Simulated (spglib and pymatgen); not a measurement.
```cif
data_Bi3Te9Tm3
_chemical_formula_sum 'Tm3 Bi3 Te9'
_space_group_name_H-M_alt 'R3m :H'
_space_group_IT_number 160
_space_group_name_Hall 'R 3 -2"'
_cell_length_a 4.38432
_cell_length_b 4.38432
_cell_length_c 32.02513
_cell_angle_alpha 90.000
_cell_angle_beta 90.000
_cell_angle_gamma 120.000
loop_
_atom_site_label
_atom_site_type_symbol
_atom_site_symmetry_multiplicity
_atom_site_Wyckoff_symbol
_atom_site_fract_x
_atom_site_fract_y
_atom_site_fract_z
_atom_site_occupancy
Tm1 Tm 3 a 0.00000 0.00000 0.60265 1
Bi1 Bi 3 a 0.00000 0.00000 0.39756 1
Te1 Te 3 a 0.00000 0.00000 0.99558 1
Te2 Te 3 a 0.00000 0.00000 0.78443 1
Te3 Te 3 a 0.00000 0.00000 0.21979 1
```

Problem. Decompose the zone-centre vibrations into irreducible representations and say which are IR or Raman active.

Solution. Point group 3m, 5 atoms in the primitive cell, 15 modes. Γ = 5A1 + 5E. Acoustic: A1 + E. IR active: 4A1 + 4E. Raman active: 4A1 + 4E. Silent: none. (Labels as in phonopy's character tables, standard setting.)

The structure is the DFT-relaxed one (GGA, GGA+U or r2SCAN) of Materials Project entry mp-1216578. Analysis: spglib and pymatgen, 0.01 Å.
